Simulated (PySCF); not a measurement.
Gas-phase reaction: B3O3H3 + 3 H2O + 3 O → 3 B(OH)3

Computed with PySCF and rigid-rotor harmonic-oscillator thermochemistry at 1 bar. † marks an energy on the PBE0/def2-TZVP geometry and frequencies; other levels use their own. 6-31G* has spherical d functions here. Open shells (unrestricted): O (multiplicity 3, electronic degeneracy 9); the rest are closed-shell singlets. Spin-orbit splitting is ignored; it lowers the true energy and changes the entropy of O. B3LYP is the form with VWN-RPA correlation. The harmonic model lacks anharmonicity and excited electronic states, which grow with temperature; levels with a mode under 35 cm⁻¹ are left out. Internal rotation in B(OH)3 is treated as a harmonic vibration of one conformer, which makes the entropy rough.

```
level              ΔE electronic, kJ  ΔH°(298 K), kJ  ΔS°(298 K), J/K  ΔG°(1200 K), kJ
-----------------  -----------------  --------------  ---------------  ---------------
B3LYP/6-31G*                   -1833           -1783             -527            -1149
B3LYP/def2-TZVP†               -1881           -1829             -528            -1194
BLYP/def2-TZVP†                -1907           -1854             -528            -1219
HF/6-31G*                      -1209           -1154             -531             -512
PBE/def2-TZVP†                 -1993           -1941             -528            -1306
PBE0/def2-SVP†                 -1970           -1917             -528            -1282
r2SCAN/def2-TZVP†              -1936           -1884             -528            -1249
LDA/def2-TZVP†                 -2344           -2292             -528            -1657
```
ΔH° is lowest at LDA/def2-TZVP† and highest at HF/6-31G*. No reference value is set beside these.
